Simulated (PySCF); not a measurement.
Gas-phase reaction: 2 InCl2 + NH3 → InCl3.NH3 + InCl

Method: PySCF energies plus ideal-gas RRHO corrections (1 bar). † marks an energy on the PBE0/def2-TZVP geometry and frequencies. MP2 freezes the core. Open shells (unrestricted): InCl2 (multiplicity 2); the rest are closed-shell singlets. B3LYP is the form with VWN-RPA correlation. In: scalar-relativistic def2 core potential, no spin-orbit coupling. Adducts (InCl3.NH3) have no counterpoise correction, and HF, PBE, BLYP, B3LYP and PBE0 lack dispersion. InCl2, InCl3.NH3: computed as isolated molecules; such fragments, hydroxides, amides, oligomers or adducts are transient or little studied in the gas. MP2 isn't extrapolated to the basis-set limit; its ΔH°(298 K) is -314.9 kJ in def2-SVP and -323.2 kJ in def2-TZVPP. The harmonic model lacks anharmonicity and excited electronic states, which grow with temperature; levels with a mode under 35 cm⁻¹ are left out. Soft modes under 120 cm⁻¹ make the harmonic entropy rough for InCl2, InCl3.NH3.

ΔH° and ΔS° at 298 K: B3LYP/def2-TZVP† -266 kJ, -164 J/K; M06-2X/def2-TZVP† -286 kJ, -164 J/K; MP2/def2-TZVPP† -323 kJ, -164 J/K; PBE/def2-TZVP† -262 kJ, -164 J/K; ωB97X-V/def2-TZVP† -306 kJ, -164 J/K.

Question: With the heat capacities included, give log10 K (1 bar) at 800, 1400, 1600, 1800, 2000 K from B3LYP/def2-TZVP†, M06-2X/def2-TZVP†, MP2/def2-TZVPP†, PBE/def2-TZVP†, ωB97X-V/def2-TZVP†.

Answer: 
| T (K) | B3LYP/def2-TZVP† | M06-2X/def2-TZVP† | MP2/def2-TZVPP† | PBE/def2-TZVP† | ωB97X-V/def2-TZVP† |
|---|---|---|---|---|---|
| 800 | 9.1 | 10.4 | 12.8 | 8.8 | 11.7 |
| 1400 | 2.0 | 2.7 | 4.1 | 1.8 | 3.5 |
| 1600 | 0.8 | 1.5 | 2.7 | 0.7 | 2.1 |
| 1800 | 0.0 | 0.6 | 1.6 | -0.1 | 1.1 |
| 2000 | -0.7 | -0.2 | 0.8 | -0.8 | 0.3 |
